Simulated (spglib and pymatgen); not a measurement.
# Ca3AsI3: a form to analyse

Space group I4₁32 (No. 214); a = 12.505 Å, b = 12.505 Å, c = 12.505 Å, α = 90.00°, β = 90.00°, γ = 90.00°

| atom | site | symmetry | x | y | z |
|---|---|---|---|---|---|
| Ca | 24g | ..2 | 0.1098 | 0.3598 | 0.1250 |
| As | 8a | .32 | 0.1250 | 0.1250 | 0.1250 |
| I | 24h | ..2 | 0.1218 | 0.1282 | 0.6250 |

**Question.** List the strongest reflections for Mo Kα radiation (λ = 0.71073 Å).

**Answer.** Simulated powder pattern, Mo Kα, λ = 0.71073 Å (kinematic, ideal powder, no thermal factors, no anomalous dispersion; the 30 strongest lines at most, above 1 %, up to 2θ = 45°):

| 2θ (°) | d (Å) | I/Imax (%) | hkl |
|---|---|---|---|
| 7.98 | 5.105 | 3.9 | (211) |
| 11.30 | 3.610 | 62 | (222) |
| 12.21 | 3.342 | 9.7 | (321) |
| 13.05 | 3.126 | 100 | (400) |
| 15.32 | 2.666 | 5.2 | (332) |
| 18.50 | 2.211 | 78 | (440) |
| 20.18 | 2.029 | 1.1 | (532)+(611) |
| 21.73 | 1.885 | 37 | (622) |
| 22.23 | 1.844 | 1.4 | (631) |
| 22.71 | 1.805 | 28 | (444) |
| 24.11 | 1.702 | 4.3 | (721)+(633) |
| 25.86 | 1.588 | 3.6 | (732)+(651) |
| 26.28 | 1.563 | 13 | (800) |
| 28.69 | 1.434 | 18 | (662) |
| 29.45 | 1.398 | 37 | (840) |
| 30.56 | 1.348 | 1.3 | (761)+(655) |
| 31.99 | 1.290 | 1.5 | (763)+(932) |
| 32.33 | 1.276 | 27 | (844) |
| 33.36 | 1.238 | 1.0 | (772)+(10 1 1) |
| 34.35 | 1.203 | 14 | (10 2 2)+(666) |
| 37.20 | 1.114 | 1.2 | (11 2 1)+(963) |
| 37.51 | 1.105 | 7.9 | (880) |
| 38.41 | 1.080 | 2.1 | (11 3 2)+(776) |
| 39.30 | 1.057 | 14 | (10 6 2) |
| 39.88 | 1.042 | 16 | (884)+(12 0 0) |
| 41.86 | 0.995 | 1.1 | (11 6 1)+(10 7 3) |
| 42.13 | 0.989 | 10 | (12 4 0) |
| 43.76 | 0.954 | 5.0 | (10 6 6) |
| 44.03 | 0.948 | 1.2 | (11 7 2)+(10 7 5) |
| 44.30 | 0.943 | 8.3 | (12 4 4) |

Structure: Materials Project mp-1214087, relaxed with DFT. Analysis: spglib and pymatgen, 0.01 Å.
